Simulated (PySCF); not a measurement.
Gas-phase reaction: C₄H₆ (butadiene) + 2 Ge₂H₆ → Ge(CH₃)₄ + 3 GeH₂

Method: PySCF energies plus ideal-gas RRHO corrections (1 bar). † marks an energy on the PBE0/def2-TZVP geometry and frequencies; other levels use their own. MP2 freezes the core. 6-31G* has spherical d functions here. All species are closed-shell singlets. B3LYP is the form with VWN-RPA correlation. Ge: all electrons, no relativistic terms. GeH₂: computed as isolated molecules; such fragments, hydroxides, amides, oligomers or adducts are transient or little studied in the gas. MP2 isn't extrapolated to the basis-set limit; its ΔH°(298 K) is 281.4 kJ in def2-SVP and 265.7 kJ in def2-TZVPP. The harmonic model lacks anharmonicity and excited electronic states, which grow with temperature; levels with a mode under 35 cm⁻¹ are left out. Internal rotation in C₄H₆ (butadiene), Ge₂H₆, Ge(CH₃)₄ is treated as a harmonic vibration of one conformer, which makes the entropy rough.

```json
[
 {"level": "B3LYP/6-31G*", "ΔE electronic, kJ": "191", "ΔH°(298 K), kJ": "209", "ΔS°(298 K), J/K": "163", "ΔG°(2500 K), kJ": "-151"},
 {"level": "B3LYP/def2-TZVP†", "ΔE electronic, kJ": "210", "ΔH°(298 K), kJ": "223", "ΔS°(298 K), J/K": "163", "ΔG°(2500 K), kJ": "-143"},
 {"level": "MP2/def2-SVP†", "ΔE electronic, kJ": "268", "ΔH°(298 K), kJ": "281", "ΔS°(298 K), J/K": "163", "ΔG°(2500 K), kJ": "-85"},
 {"level": "PBE/def2-SVP", "ΔE electronic, kJ": "254", "ΔH°(298 K), kJ": "268", "ΔS°(298 K), J/K": "162", "ΔG°(2500 K), kJ": "-96"},
 {"level": "PBE/def2-TZVP†", "ΔE electronic, kJ": "237", "ΔH°(298 K), kJ": "251", "ΔS°(298 K), J/K": "163", "ΔG°(2500 K), kJ": "-115"},
 {"level": "PBE0/def2-SVP†", "ΔE electronic, kJ": "254", "ΔH°(298 K), kJ": "268", "ΔS°(298 K), J/K": "163", "ΔG°(2500 K), kJ": "-99"},
 {"level": "r2SCAN/def2-TZVP†", "ΔE electronic, kJ": "271", "ΔH°(298 K), kJ": "285", "ΔS°(298 K), J/K": "163", "ΔG°(2500 K), kJ": "-81"},
 {"level": "LDA/def2-TZVP†", "ΔE electronic, kJ": "306", "ΔH°(298 K), kJ": "319", "ΔS°(298 K), J/K": "163", "ΔG°(2500 K), kJ": "-47"},
 {"level": "ωB97M-V/def2-TZVP†", "ΔE electronic, kJ": "201", "ΔH°(298 K), kJ": "215", "ΔS°(298 K), J/K": "163", "ΔG°(2500 K), kJ": "-152"},
 {"level": "ωB97X-V/def2-TZVP†", "ΔE electronic, kJ": "231", "ΔH°(298 K), kJ": "244", "ΔS°(298 K), J/K": "163", "ΔG°(2500 K), kJ": "-122"}
]
```
ΔH° is lowest at B3LYP/6-31G* and highest at LDA/def2-TZVP†. No reference value is set beside these.
